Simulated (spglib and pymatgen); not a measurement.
Space group I4₁md (No. 109); a = b = 4.2697 Å, c = 14.6113 Å, α = β = γ = 90.00°

```tsv
atom	site	symmetry	x	y	z
La	4a	2mm.	0.0000	0.0000	0.8300
Si	4a	2mm.	0.0000	0.0000	0.2496
Pt	4a	2mm.	0.0000	0.0000	0.4174
```

What layers does a cut along (101) meet, and what is the surface unit cell?

Surface mesh 4.270 Å × 7.905 Å, angle 105.7°, area 32.50 Å². The stacking repeats (up to a lateral shift) every 4.098 Å. Layers (atoms within 0.1 Å grouped), per mesh:

| layer | height (Å) | atoms | gap to next (Å) |
|---|---|---|---|
| 1 | 0.00 | La | 0.70 |
| 2 | 0.70 | Si | 0.69 |
| 3 | 1.38 | Pt | 0.34 |
| 4 | 1.72 | Si | 0.69 |
| 5 | 2.41 | Pt | 0.67 |
| 6 | 3.07 | La | 1.02 |

Coordinates from mp-1206485 of the Materials Project (computed, not measured). (spglib and pymatgen; tolerance 0.01 Å.)
